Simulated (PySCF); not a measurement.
Gas-phase reaction: GeH₂ + O → GeO + H₂

Computed with PySCF and rigid-rotor harmonic-oscillator thermochemistry at 1 bar. † marks an energy on the PBE0/def2-TZVP geometry and frequencies; other levels use their own. CCSD(T) freezes the core. 6-31G* has spherical d functions here. Open shells (unrestricted): O (multiplicity 3); the rest are closed-shell singlets. Spin-orbit splitting is ignored; it lowers the true energy and changes the entropy of O. Ge: all electrons, no relativistic terms. GeH₂: computed as isolated molecules; such fragments, hydroxides, amides, oligomers or adducts are transient or little studied in the gas. CCSD(T) isn't extrapolated to the basis-set limit. Warning, large T1 diagnostic: GeO (CCSD(T)/def2-SVP†, CCSD(T)/def2-TZVPP†).

```
level                ΔH°(298 K), kJ
-------------------  --------------
BLYP/def2-TZVP†                -557
CCSD(T)/def2-SVP†              -478
CCSD(T)/def2-TZVPP†            -507
HF/6-31G*                       ___
PBE/def2-SVP                   -549
PBE0/def2-QZVP†                 ___
PBE0/def2-SVP†                  ___
ωB97M-V/def2-TZVP†              ___
```

Q: What belongs in the gaps?

A: 
- HF/6-31G*, ΔH°(298 K), kJ: -216
- PBE0/def2-QZVP†, ΔH°(298 K), kJ: -498
- PBE0/def2-SVP†, ΔH°(298 K), kJ: -479
- ωB97M-V/def2-TZVP†, ΔH°(298 K), kJ: -510
